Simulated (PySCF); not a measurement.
Gas-phase reaction: 2 SnCl2 + Cl2 ⇌ 2 SnCl3

Energies from PySCF (xtb for GFN2), thermal terms from the rigid-rotor harmonic-oscillator model, ideal gas at 1 bar. † marks an energy on the PBE0/def2-TZVP geometry and frequencies; other levels use their own. MP2 freezes the core. Open shells (unrestricted): SnCl3 (multiplicity 2); the rest are closed-shell singlets. GFN2 has no spin-polarisation term. B3LYP is the form with VWN-RPA correlation. Sn: scalar-relativistic def2 core potential, no spin-orbit coupling. SnCl3: computed as isolated molecules; such fragments, hydroxides, amides, oligomers or adducts are transient or little studied in the gas. MP2 isn't extrapolated to the basis-set limit; its ΔH°(298 K) is -176.0 kJ in def2-SVP and -112.6 kJ in def2-TZVPP. The harmonic model lacks anharmonicity and excited electronic states, which grow with temperature; levels with a mode under 35 cm⁻¹ are left out. Soft modes under 120 cm⁻¹ make the harmonic entropy rough for SnCl2, SnCl3.

| level | ΔE electronic, kJ | ΔH°(298 K), kJ | ΔS°(298 K), J/K | ΔG°(1600 K), kJ |
|---|---|---|---|---|
| B3LYP/def2-TZVP† | -92 | -88 | -132 | 106 |
| GFN2-xTB | 11 | 14 | -111 | 174 |
| MP2/def2-SVP† | -180 | -176 | -132 | 18 |
| MP2/def2-TZVPP† | -116 | -113 | -132 | 81 |
| PBE/def2-SVP | -129 | -125 | -128 | 62 |
| PBE/def2-TZVP† | -104 | -100 | -132 | 93 |
| LDA/def2-TZVP† | -124 | -120 | -132 | 74 |
| ωB97X-V/def2-TZVP† | -128 | -124 | -132 | 70 |
ΔH° is lowest at MP2/def2-SVP† and highest at GFN2-xTB. No reference value is set beside these.
